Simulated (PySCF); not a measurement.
Gas-phase reaction: SiH2Cl → Si + H + HCl

Method: PySCF energies (xtb for GFN2) plus ideal-gas RRHO corrections (1 bar). † marks an energy on the PBE0/def2-TZVP geometry and frequencies; other levels use their own. MP2 and CCSD(T) freeze the core. 6-31G* has spherical d functions here. Open shells (unrestricted): SiH2Cl (multiplicity 2), Si (multiplicity 3, electronic degeneracy 9), H (multiplicity 2); the rest are closed-shell singlets. GFN2 has no spin-polarisation term. Spin-orbit splitting is ignored; it lowers the true energy and changes the entropy of Si. B3LYP is the form with VWN-RPA correlation. SiH2Cl: computed as isolated molecules; such fragments, hydroxides, amides, oligomers or adducts are transient or little studied in the gas. MP2 isn't extrapolated to the basis-set limit; its ΔH°(298 K) is 505.0 kJ in def2-SVP and 537.9 kJ in def2-TZVPP. CCSD(T) isn't extrapolated to the basis-set limit; its ΔH°(298 K) is 499.7 kJ in def2-SVP and 531.9 kJ in def2-TZVPP. The harmonic model lacks anharmonicity and excited electronic states, which grow with temperature; levels with a mode under 35 cm⁻¹ are left out.

```tsv
level	ΔE electronic, kJ	ΔH°(298 K), kJ	ΔS°(298 K), J/K	ΔG°(800 K), kJ
B3LYP/6-31G*	561	545	208	374
B3LYP/def2-TZVP†	567	551	208	380
BLYP/def2-TZVP†	555	540	208	369
CCSD(T)/def2-TZVPP†	547	532	208	361
GFN2-xTB	700	683	205	515
HF/def2-TZVP†	464	449	208	278
MP2/def2-TZVPP†	553	538	208	367
PBE/def2-SVP	565	550	207	380
ωB97M-V/def2-TZVP†	572	556	208	385
ωB97X-V/def2-TZVP†	584	569	208	398
```
ΔH° is lowest at HF/def2-TZVP† and highest at GFN2-xTB. No reference value is set beside these.
